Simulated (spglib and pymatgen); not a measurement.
**Yb(MnSi)₂: one structure**

The cell below is in an arbitrary setting: basis, origin, orientation and order of atoms are not standard.

```
CELL_PARAMETERS angstrom
     -1.96476     1.96476     5.17100
      0.00000     3.92952     0.00000
     -3.92952     0.00000     0.00000
ATOMIC_POSITIONS crystal
  Mn 0.09641 0.13789 0.93037
  Mn 0.09641 0.63789 0.43037
  Si 0.84293 0.76463 0.05711
  Si 0.34989 0.01115 0.30363
  Yb 0.59641 0.38789 0.68037
```

Problem. Find the space group, the conventional cell and the occupied Wyckoff positions.

Solution. Tetragonal, point group 4/mmm, Pearson symbol tI10; the primitive cell holds 5 atoms. Sites, in one of the equivalent choices of origin:

Space group I4/mmm (No. 139); a = b = 3.9295 Å, c = 10.3420 Å, α = β = γ = 90.00°

| atom | site | symmetry | x | y | z |
|---|---|---|---|---|---|
| Yb | 2a | 4/mmm | 0.0000 | 0.0000 | 0.0000 |
| Mn | 4d | -4m2 | 0.0000 | 0.5000 | 0.2500 |
| Si | 4e | 4mm | 0.0000 | 0.0000 | 0.3767 |

Structure: Materials Project mp-13398, relaxed with DFT. Analysis: spglib and pymatgen, 0.01 Å.
